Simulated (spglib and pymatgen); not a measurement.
```cif
data_La4Sb4Sc4
_chemical_formula_sum 'La4 Sc4 Sb4'
_space_group_name_H-M_alt 'I4/mmm'
_space_group_IT_number 139
_space_group_name_Hall '-I 4 2'
_cell_length_a 4.55508
_cell_length_b 4.55508
_cell_length_c 16.74541
_cell_angle_alpha 90.000
_cell_angle_beta 90.000
_cell_angle_gamma 90.000
loop_
_atom_site_label
_atom_site_type_symbol
_atom_site_symmetry_multiplicity
_atom_site_Wyckoff_symbol
_atom_site_fract_x
_atom_site_fract_y
_atom_site_fract_z
_atom_site_occupancy
La1 La 4 e 0.00000 0.00000 0.17473 1
Sc1 Sc 4 c 0.00000 0.50000 0.00000 1
Sb1 Sb 4 e 0.00000 0.00000 0.37629 1
```

Problem. List the strongest reflections for Ag Kα radiation (λ = 0.560885 Å).

Solution. Simulated powder pattern, Ag Kα, λ = 0.560885 Å (kinematic, ideal powder, no thermal factors, no anomalous dispersion; the 30 strongest lines at most, above 1 %, up to 2θ = 30°):

```json
[
 {"2θ (°)": "3.84", "d (Å)": "8.373", "I/Imax (%)": "7.1", "hkl": "(002)"},
 {"2θ (°)": "7.32", "d (Å)": "4.395", "I/Imax (%)": "5.8", "hkl": "(101)"},
 {"2θ (°)": "7.68", "d (Å)": "4.186", "I/Imax (%)": "27", "hkl": "(004)"},
 {"2θ (°)": "9.12", "d (Å)": "3.529", "I/Imax (%)": "12", "hkl": "(103)"},
 {"2θ (°)": "9.99", "d (Å)": "3.221", "I/Imax (%)": "91", "hkl": "(110)"},
 {"2θ (°)": "10.71", "d (Å)": "3.006", "I/Imax (%)": "52", "hkl": "(112)"},
 {"2θ (°)": "11.53", "d (Å)": "2.791", "I/Imax (%)": "20", "hkl": "(006)"},
 {"2θ (°)": "11.93", "d (Å)": "2.698", "I/Imax (%)": "89", "hkl": "(105)"},
 {"2θ (°)": "12.61", "d (Å)": "2.553", "I/Imax (%)": "100", "hkl": "(114)"},
 {"2θ (°)": "14.15", "d (Å)": "2.278", "I/Imax (%)": "76", "hkl": "(200)"},
 {"2θ (°)": "15.28", "d (Å)": "2.109", "I/Imax (%)": "8.4", "hkl": "(116)"},
 {"2θ (°)": "16.12", "d (Å)": "2.001", "I/Imax (%)": "17", "hkl": "(204)"},
 {"2θ (°)": "18.29", "d (Å)": "1.765", "I/Imax (%)": "23", "hkl": "(206)"},
 {"2θ (°)": "18.55", "d (Å)": "1.740", "I/Imax (%)": "54", "hkl": "(215)"},
 {"2θ (°)": "18.74", "d (Å)": "1.722", "I/Imax (%)": "35", "hkl": "(109)"},
 {"2θ (°)": "20.06", "d (Å)": "1.610", "I/Imax (%)": "28", "hkl": "(220)"},
 {"2θ (°)": "21.51", "d (Å)": "1.503", "I/Imax (%)": "7.7", "hkl": "(224)"},
 {"2θ (°)": "22.40", "d (Å)": "1.444", "I/Imax (%)": "18", "hkl": "(1 0 11)"},
 {"2θ (°)": "22.45", "d (Å)": "1.440", "I/Imax (%)": "21", "hkl": "(310)"},
 {"2θ (°)": "22.79", "d (Å)": "1.420", "I/Imax (%)": "12", "hkl": "(312)"},
 {"2θ (°)": "23.20", "d (Å)": "1.395", "I/Imax (%)": "11", "hkl": "(226)"},
 {"2θ (°)": "23.40", "d (Å)": "1.383", "I/Imax (%)": "14", "hkl": "(305)"},
 {"2θ (°)": "23.56", "d (Å)": "1.374", "I/Imax (%)": "36", "hkl": "(219)"},
 {"2θ (°)": "23.76", "d (Å)": "1.362", "I/Imax (%)": "32", "hkl": "(314)"},
 {"2θ (°)": "26.59", "d (Å)": "1.219", "I/Imax (%)": "21", "hkl": "(2 1 11)"},
 {"2θ (°)": "27.45", "d (Å)": "1.182", "I/Imax (%)": "16", "hkl": "(325)"},
 {"2θ (°)": "27.58", "d (Å)": "1.176", "I/Imax (%)": "11", "hkl": "(309)"},
 {"2θ (°)": "28.51", "d (Å)": "1.139", "I/Imax (%)": "9.4", "hkl": "(400)"},
 {"2θ (°)": "28.97", "d (Å)": "1.121", "I/Imax (%)": "6.7", "hkl": "(1 1 14)"},
 {"2θ (°)": "29.98", "d (Å)": "1.084", "I/Imax (%)": "5.5", "hkl": "(1 0 15)"}
]
```

Coordinates from mp-1076970 of the Materials Project (computed, not measured). (spglib and pymatgen; tolerance 0.01 Å.)
